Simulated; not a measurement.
System: Ti2CO2/Ti2CO2 (MXene multilayer).

The cell holds 10 atoms: 2 C, 4 Ti and 4 O. Cell: a = 3.012 Å, b = 3.012 Å, c = 45.700 Å, α = 90.0°, β = 90.0°, γ = 120.0°. It derives from C1O2Ti2. Regions: layer 1 (Ti2CO2), 5 atoms (1 C, 2 Ti and 2 O); layer 2 (Ti2CO2), 5 atoms (1 C, 2 Ti and 2 O). Vacuum lies along c.

```xyz
10
Lattice="3.0123 0.0000 0.0000 -1.5062 2.6088 0.0000 0.0000 0.0000 45.7000" Properties=species:S:1:pos:R:3
C     0.0000    0.0000   19.4273
Ti    0.0000    1.7392   20.7280
Ti    1.5062    0.8696   18.1273
O     1.5062    0.8696   21.6308
O     0.0000    1.7392   17.2142
C     0.0000    0.0000   26.2727
Ti    0.0000    1.7392   27.5727
Ti    1.5062    0.8696   24.9720
O     1.5062    0.8696   28.4858
O     0.0000    1.7392   24.0692
```

The structure was relaxed with PBE-D3(BJ). In the band run's own cell and settings the largest force is 0.12 eV/Å. The runs that relaxed it are not among those shown.

Gaps computed with an electronic-structure code without a self-energy: PBE 0.19 eV and PBE+SOC 0.18 eV.

Question: What gap should G0W0 on PBE give (9×9×1 mesh, 477 empty bands, screening to 70 eV, PAW set soft_1 files)?

About 0.98 eV: on its mesh the run moves the gap from 0.21 eV by +0.79 eV, and the mesh misses the edges by 0.02 eV. Bands and cutoff are finite, so the gap is not at the basis limit. The miss can reach some tenths of an eV and take either sign; the mesh is an error of its own. The mesh in the plane is coarse for a sheet; gap and any exciton binding can still move on denser ones. The program marks a band-edge row as in doubt, so the gap is less sure than its digits.

Wall times in the study that this comes from, which may hold more runs than are used here (Ti2CO2, 10 atoms, k-mesh 9×9×1, cutoff 420 eV), all on 1 × NVIDIA H100 80GB HBM3 (shared by up to 6 runs) with 3 threads of AMD EPYC 7R13 (Zen 3), shared host:

| run | level | empty bands | screening cutoff | frequencies | wall time |
| --- | --- | --- | --- | --- | --- |
| SCF and bands | PBE | – | – | – | 7.4 s |
| G0W0 | PBE | 477 | 70 eV | contour deformation | 72 s |
| SCF and bands | PBE, spin-orbit | – | – | – | 14 s |

[Paths, hosts, dates, memory and timing lines, banners, echoed tables and standing remarks are left out of the program output.]

[Logs are printed without paths, hosts, clocks, repeated set-up lines and the standing remarks that a program may print on its own settings, such as how far it seeks lower states.]

[Runs of the session that timed out or met a known fault of the program may be left out.]

[Cells called generated may have been cut or substituted from an entry of the Crystallography Open Database or the Materials Project.]

[Hosts, paths, dates, database ids (printed as entryN), source tags and the programs' standing remarks are cut or masked in the printed files.]
